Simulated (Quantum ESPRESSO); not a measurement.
A self-consistent single point of CsCaH3 (P1, 5 atoms in the cell) with Quantum ESPRESSO.

Computed with PBEsol, PseudoDojo standard norm-conserving (PBESOL) pseudopotentials (plane waves; Quantum ESPRESSO).

The change in words: atoms moved at random. Reference geometry:
```
CsCaH3
1.0
    4.62119     0.00000     0.00000
    0.00000     4.62119     0.00000
    0.00000     0.00000     4.62119
Cs Ca H
1 1 3
Direct
  0.00000   0.00000   0.00000
  0.50000   0.50000   0.50000
  0.50000   0.00000   0.50000
  0.00000   0.50000   0.50000
  0.50000   0.50000   0.00000
```

Reference input (self-consistent single point, DFT, PBEsol, plane waves, PseudoDojo standard norm-conserving (PBESOL) pseudopotentials): ecutwfc = 75 Ry; occupations = smearing; smearing = fermi-dirac; degauss = 0.000734986 Ry; potentials = {Cs: Cs.upf, Ca: Ca.upf, H: H.upf}; K_POINTS = automatic 6 6 6 0 0 0; conv_thr = 1e-11 Ry. This run's input differs from it in these lines:

```diff
@@ -27,7 +27,7 @@
 ATOMIC_POSITIONS angstrom
-Cs    0.0000000000    0.0000000000    0.0000000000
-Ca    2.3105950000    2.3105950000    2.3105950000
-H     2.3105950000    0.0000000000    2.3105950000
-H     0.0000000000    2.3105950000    2.3105950000
-H     2.3105950000    2.3105950000    0.0000000000
+Cs   -0.0173109777   -0.0839069468   -0.0119642609
+Ca    2.3421346218    2.3252765206    2.3068518361
+H     2.3143011944    0.0276624433    2.3286638529
+H    -0.0180041562    2.3198697283    2.3032565503
+H     2.3106643179    2.3428832545    0.0049724004
 K_POINTS automatic
```

Output, abridged:

```
     Self-consistent Calculation

     iteration #  1     ecut=    75.00 Ry     beta= 0.70

---- Real-time Memory Report at c_bands before calling an iterative solver
           259 MiB given to the printing process from OS
           231 MiB allocation reported by mallinfo(arena+hblkhd)
------------------

     total energy              =    -127.53854936 Ry
     estimated scf accuracy    <       0.32039328 Ry

     iteration #  2     ecut=    75.00 Ry     beta= 0.70

---- Real-time Memory Report at c_bands before calling an iterative solver
           278 MiB given to the printing process from OS
   [... lines left out ...]

---- Real-time Memory Report at c_bands before calling an iterative solver
           294 MiB given to the printing process from OS
           264 MiB allocation reported by mallinfo(arena+hblkhd)
------------------

     total energy              =    -127.62688445 Ry
     estimated scf accuracy    <          9.1E-11 Ry

     iteration # 11     ecut=    75.00 Ry     beta= 0.70

---- Real-time Memory Report at c_bands before calling an iterative solver
           294 MiB given to the printing process from OS
           264 MiB allocation reported by mallinfo(arena+hblkhd)
------------------
     End of self-consistent calculation

     the Fermi energy is     3.6833 ev

!    total energy              =    -127.62688445 Ry
     estimated scf accuracy    <          3.6E-13 Ry
     smearing contrib. (-TS)   =       0.00000000 Ry
     internal energy E=F+TS    =    -127.62688445 Ry

     convergence has been achieved in  11 iterations

     Forces acting on atoms (cartesian axes, Ry/au):

     atom    1 type  1   force =     0.00180650    0.00556540    0.00063484
     atom    2 type  2   force =    -0.00751604   -0.00177944    0.00088945
     atom    3 type  3   force =     0.00018570   -0.00274008   -0.00057557
     atom    4 type  3   force =     0.00525859   -0.00020952    0.00009585
     atom    5 type  3   force =     0.00026525   -0.00083636   -0.00104457

     Total force =     0.011512     Total SCF correction =     0.000001

          total   stress  (Ry/bohr**3)                   (kbar)     P=      -11.83
  -0.00007745   0.00000152   0.00000033          -11.39        0.22        0.05
   0.00000152  -0.00008175   0.00000020            0.22      -12.03        0.03
   0.00000033   0.00000020  -0.00008209            0.05        0.03      -12.08

   JOB DONE.
```

The run converged in 11 iterations. Against the reference run the free energy rises by 2.5 meV/atom, the pressure hardly changes (-1.24 to -1.18 GPa), the largest force goes from 0.000 to 0.200 eV/Å and the gap on the mesh hardly changes (2.954 to 2.952 eV).

The starting cell comes from a database of computed structures (which also holds hypothetical and non-ambient phases and stackings), without a prior relaxation at this level. For this run, on top of that: atoms moved at random.

Cost on one core of a shared machine: roughly 4 min.
